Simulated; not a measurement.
How a calculation on C (P-1, 2 atoms in the cell) responds to its settings

```yaml
crystal:
  lattice:
    - [-1.91514, 1.91514, 1.04492]
    - [1.91514, -1.91514, 1.04492]
    - [1.91514, 1.91514, -1.04492]
  atoms:
    - { symbol: C, position: [0.76751, 0.27705, 0.50155] }
    - { symbol: C, position: [0.98249, 0.97295, 0.99845] }
```

Base run A: PBE, self-consistent single point.

Its settings: basis.ecutwfc = 420 eV; kpoints.mp_grid.grid = 14 14 10; hamiltonian.xc = pbe; hamiltonian.pseudopotentials = {kind: paw} (the program's default PAW files); scf.occupations.method = gaussian; scf.occupations.width = 0.1 eV.

The starting cell was generated: these elements placed on a structure prototype, without a prior relaxation; it need not be a known phase or ordering of this composition. Its atoms were displaced at random. In the base run, with a pressure of about -52 GPa the cell is away from its equilibrium volume at this level. The program's pressure includes its estimate of the finite-basis (Pulay) stress.

A dash stands where there is no value to compare (another energy zero or no entropy term, no result, no spin, no clean gap, or a mesh too coarse for one). 

| run | change | pressure (GPa) | largest force (eV/Å) | dispersion energy (eV/atom) |
|---|---|---|---|---|
| A | base | -52.15 | 0.589 | – |
| B | hamiltonian.dispersion: default → d3bj [PBE-D3BJ] | -53.37 | 0.586 | -0.197 |
| C | hamiltonian.dispersion: default → d3bjatm [PBE-D3BJ-ATM] | -53.11 | 0.587 | -0.183 |
| D | hamiltonian.xc: pbe → pbesol; hamiltonian.dispersion: default → d3bjatm [PBEsol-D3BJ-ATM] | -59.43 | 0.573 | -0.121 |
| E | hamiltonian.dispersion: default → d4 [PBE-D4] | -55.86 | 0.590 | -0.204 |

Run B against A: The pressure goes from -52.15 to -53.37 GPa and the largest force moves little (0.589 to 0.586 eV/Å).

Run E against A: The pressure goes from -52.15 to -55.86 GPa and the largest force moves little (0.589 to 0.590 eV/Å).

Run D against A: The pressure goes from -52.15 to -59.43 GPa and the largest force goes from 0.589 to 0.573 eV/Å.

Keys are those of the program.
